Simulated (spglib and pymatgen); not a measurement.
KGe structure problem

A powder of KGe is tetragonal.

Simulated powder pattern, Cu Kα, λ = 1.54184 Å (kinematic, ideal powder, no thermal factors, no anomalous dispersion; the 18 strongest lines at most, above 1 %, up to 2θ = 90°):

```
2θ (°)  I/Imax (%)
------  ----------
15.52          100
16.57           24
26.41           13
30.55           56
31.80           54
33.09           14
33.49           18
33.55           14
33.93           24
35.09           18
37.98           14
39.92           29
45.00           11
45.15           13
50.03           16
54.10           15
58.06           13
59.56           13
```

Question: Assign Miller indices and find the cell.

Answer: Centring I, a = 10.7024 Å, b = 10.7024 Å, c = 17.3948 Å, α = 90.00°, β = 90.00°, γ = 90.00°. Lines: 15.52° (112), 16.57° (200), 26.41° (204), 30.55° (321), 31.80° (215), 33.09° (116), 33.49° (400), 33.55° (314), 33.93° (323), 35.09° (402), 37.98° (413), 39.92° (325), 45.00° (208), 45.15° (433), 50.03° (435), 54.10° (1 1 10), 58.06° (631), 59.56° (527). The structure behind the pattern has space group I4₁/acd, origin choice 1 (No. 142); the lines alone need not fix it.

The structure is the DFT-relaxed one (GGA, GGA+U or r2SCAN) of Materials Project entry mp-1201758. (spglib and pymatgen; tolerance 0.01 Å.)
